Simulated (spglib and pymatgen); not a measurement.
Space group Pnma (No. 62); a = 7.2051 Å, b = 7.4473 Å, c = 10.3444 Å, α = β = γ = 90.00°

```csv
atom,site,symmetry,x,y,z
Cs,4c,.m.,0.4905,0.2500,0.1299
Fe,4c,.m.,0.2211,0.7500,0.2629
Fe,4a,-1,0.0000,0.0000,0.0000
F,8d,1,0.1548,0.5341,0.1574
F,8d,1,0.2231,0.0680,0.9024
F,4c,.m.,0.4535,0.2500,0.4435
F,4c,.m.,0.0400,0.2500,0.6705
```

### Question
Which lines does a powder of this crystal give with Cu Kα1 radiation (λ = 1.54056 Å)?

### Answer
Simulated powder pattern, Cu Kα1, λ = 1.54056 Å (kinematic, ideal powder, no thermal factors, no anomalous dispersion; the 30 strongest lines at most, above 1 %, up to 2θ = 90°):

| 2θ (°) | d (Å) | I/Imax (%) | hkl |
|---|---|---|---|
| 23.88 | 3.724 | 18 | (020) |
| 24.30 | 3.659 | 66 | (112) |
| 24.69 | 3.603 | 19 | (200) |
| 28.30 | 3.151 | 100 | (121) |
| 28.50 | 3.129 | 41 | (013) |
| 28.68 | 3.110 | 55 | (103) |
| 28.83 | 3.095 | 90 | (211) |
| 29.53 | 3.022 | 25 | (022) |
| 30.21 | 2.956 | 18 | (202) |
| 34.62 | 2.589 | 9.0 | (220) |
| 37.65 | 2.387 | 16 | (123) |
| 42.25 | 2.137 | 9.3 | (132) |
| 43.24 | 2.091 | 12 | (312) |
| 44.96 | 2.015 | 22 | (033) |
| 45.18 | 2.005 | 14 | (231) |
| 45.46 | 1.993 | 7.8 | (015) |
| 45.58 | 1.989 | 7.3 | (105) |
| 45.77 | 1.981 | 13 | (321) |
| 46.02 | 1.971 | 23 | (303) |
| 48.88 | 1.862 | 20 | (040) |
| 49.79 | 1.830 | 60 | (224) |
| 50.63 | 1.801 | 12 | (400) |
| 55.51 | 1.654 | 7.6 | (240) |
| 56.13 | 1.637 | 13 | (332) |
| 56.18 | 1.636 | 13 | (116) |
| 57.66 | 1.597 | 16 | (143) |
| 68.74 | 1.364 | 8.2 | (251) |
| 69.38 | 1.353 | 10 | (343) |
| 69.62 | 1.349 | 11 | (127) |
| 70.62 | 1.333 | 7.4 | (521) |

Coordinates from mp-1197505 of the Materials Project (computed, not measured). (spglib and pymatgen; tolerance 0.01 Å.)
